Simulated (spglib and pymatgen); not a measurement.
Space group C2/c (No. 15); a = 6.586 Å, b = 13.107 Å, c = 5.878 Å, α = γ = 90.00°, β = 123.03°

```json
[
 {"atom": "Na", "site": "4e", "symmetry": "2", "x": "0.0000", "y": "0.0558", "z": "0.7500"},
 {"atom": "Na", "site": "4e", "symmetry": "2", "x": "0.0000", "y": "0.1802", "z": "0.2500"},
 {"atom": "Ho", "site": "4e", "symmetry": "2", "x": "0.0000", "y": "0.4327", "z": "0.2500"},
 {"atom": "Ho", "site": "4e", "symmetry": "2", "x": "0.0000", "y": "0.6931", "z": "0.2500"},
 {"atom": "O", "site": "8f", "symmetry": "1", "x": "0.2299", "y": "0.3119", "z": "0.2107"},
 {"atom": "O", "site": "8f", "symmetry": "1", "x": "0.2927", "y": "0.0633", "z": "0.2908"}
]
```

Q: Which lines does a powder of this crystal give with Cu Kα radiation (λ = 1.54184 Å)?

A: Simulated powder pattern, Cu Kα, λ = 1.54184 Å (kinematic, ideal powder, no thermal factors, no anomalous dispersion; the 30 strongest lines at most, above 1 %, up to 2θ = 90°):

```json
[
 {"2θ (°)": "17.43", "I/Imax (%)": "100", "hkl": "(110)"},
 {"2θ (°)": "17.68", "I/Imax (%)": "17", "hkl": "(-1 1 1)"},
 {"2θ (°)": "26.01", "I/Imax (%)": "8.2", "hkl": "(130)"},
 {"2θ (°)": "26.18", "I/Imax (%)": "50", "hkl": "(-1 3 1)"},
 {"2θ (°)": "31.40", "I/Imax (%)": "19", "hkl": "(-1 1 2)"},
 {"2θ (°)": "32.43", "I/Imax (%)": "33", "hkl": "(200)"},
 {"2θ (°)": "32.82", "I/Imax (%)": "62", "hkl": "(041)"},
 {"2θ (°)": "32.99", "I/Imax (%)": "31", "hkl": "(-2 0 2)"},
 {"2θ (°)": "36.47", "I/Imax (%)": "47", "hkl": "(002)"},
 {"2θ (°)": "36.66", "I/Imax (%)": "17", "hkl": "(131)"},
 {"2θ (°)": "38.12", "I/Imax (%)": "8.4", "hkl": "(-1 5 1)"},
 {"2θ (°)": "38.77", "I/Imax (%)": "79", "hkl": "(-2 4 1)"},
 {"2θ (°)": "42.94", "I/Imax (%)": "8.8", "hkl": "(-3 1 2)"},
 {"2θ (°)": "47.10", "I/Imax (%)": "12", "hkl": "(-3 3 1)"},
 {"2θ (°)": "48.47", "I/Imax (%)": "8.9", "hkl": "(112)"},
 {"2θ (°)": "51.54", "I/Imax (%)": "11", "hkl": "(170)"},
 {"2θ (°)": "53.05", "I/Imax (%)": "8.8", "hkl": "(-1 3 3)"},
 {"2θ (°)": "53.90", "I/Imax (%)": "28", "hkl": "(241)"},
 {"2θ (°)": "54.65", "I/Imax (%)": "28", "hkl": "(-2 4 3)"},
 {"2θ (°)": "55.85", "I/Imax (%)": "13", "hkl": "(-4 0 2)"},
 {"2θ (°)": "56.14", "I/Imax (%)": "12", "hkl": "(080)"},
 {"2θ (°)": "58.57", "I/Imax (%)": "6.7", "hkl": "(-1 7 2)"},
 {"2θ (°)": "63.34", "I/Imax (%)": "11", "hkl": "(043)"},
 {"2θ (°)": "65.98", "I/Imax (%)": "9.5", "hkl": "(-4 4 1)"},
 {"2θ (°)": "66.35", "I/Imax (%)": "8.5", "hkl": "(280)"},
 {"2θ (°)": "66.65", "I/Imax (%)": "8.8", "hkl": "(-4 4 3)"},
 {"2θ (°)": "66.68", "I/Imax (%)": "8.2", "hkl": "(-2 8 2)"},
 {"2θ (°)": "68.82", "I/Imax (%)": "14", "hkl": "(082)+(-1 1 4)"},
 {"2θ (°)": "69.21", "I/Imax (%)": "6.7", "hkl": "(-4 0 4)"},
 {"2θ (°)": "83.19", "I/Imax (%)": "7.4", "hkl": "(-4 8 2)"}
]
```

Structure: Materials Project mp-755617, relaxed with DFT. Worked out with spglib and pymatgen to 0.01 Å.
